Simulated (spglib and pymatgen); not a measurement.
**Cs2V4O9: a form to analyse**

Space group I-42d (No. 122); a = 5.7306 Å, b = 5.7306 Å, c = 30.5211 Å, α = 90.00°, β = 90.00°, γ = 90.00°

```
atom  site  symmetry       x       y       z
----  ----  --------  ------  ------  ------
Cs      8d       .2.  0.2696  0.2500  0.1250
V      16e         1  0.1471  0.7126  0.0240
O       4a      -4..  0.0000  0.0000  0.0000
O      16e         1  0.2329  0.2769  0.3249
O      16e         1  0.1811  0.1202  0.2328
```

Primitive lattice vectors (Å):
```
 -2.8653    2.8653   15.2606
  2.8653   -2.8653   15.2606
  2.8653    2.8653  -15.2606
```

**Question.** Give the reciprocal lattice vectors (with 2π) and the volume of the Brillouin zone.

**Answer.** rows in 1/Å:
```
0.0000  1.0964  0.2059
1.0964  0.0000  0.2059
1.0964  1.0964  0.0000
```

Zone volume 0.4950 Å⁻³.

**Question.** How many irreducible k-points remain of a Γ-centred 6×6×6 mesh, with time reversal?

**Answer.** 30 of 216.

Coordinates from mp-28948 of the Materials Project (computed, not measured). Analysis: spglib and pymatgen, 0.01 Å.
